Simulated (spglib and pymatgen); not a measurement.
Pr5Ga3 in I4/mcm

Space group I4/mcm (No. 140); a = 12.457 Å, b = 12.457 Å, c = 5.819 Å, α = 90.00°, β = 90.00°, γ = 90.00°

```csv
atom,site,symmetry,x,y,z
Pr,16k,m..,0.2224,0.0841,0.0000
Pr,4b,-42m,0.0000,0.5000,0.2500
Ga,8h,m.2m,0.1621,0.3379,0.0000
Ga,4a,422,0.0000,0.0000,0.2500
```

Describe the stacking of atomic layers parallel to (100) and the surface mesh of an ideal cut.

Surface mesh 5.819 Å × 12.457 Å, angle 90.0°, area 72.48 Å². The stacking repeats (up to a lateral shift) every 6.228 Å. Layers (atoms within 0.1 Å grouped), per mesh:

| layer | height (Å) | atoms | gap to next (Å) |
|---|---|---|---|
| 1 | 0.00 | Pr2 | 0.97 |
| 2 | 0.97 | Ga2 | 0.75 |
| 3 | 1.72 | Pr2 | 0.69 |
| 4 | 2.41 | Pr2 | 0.75 |
| 5 | 3.16 | Ga2 | 0.97 |
| 6 | 4.13 | Pr2 | 1.05 |
| 7 | 5.18 | Ga2 Pr2 | 1.05 |

Structure: Materials Project mp-1105805, relaxed with DFT. Analysis: spglib and pymatgen, 0.01 Å.
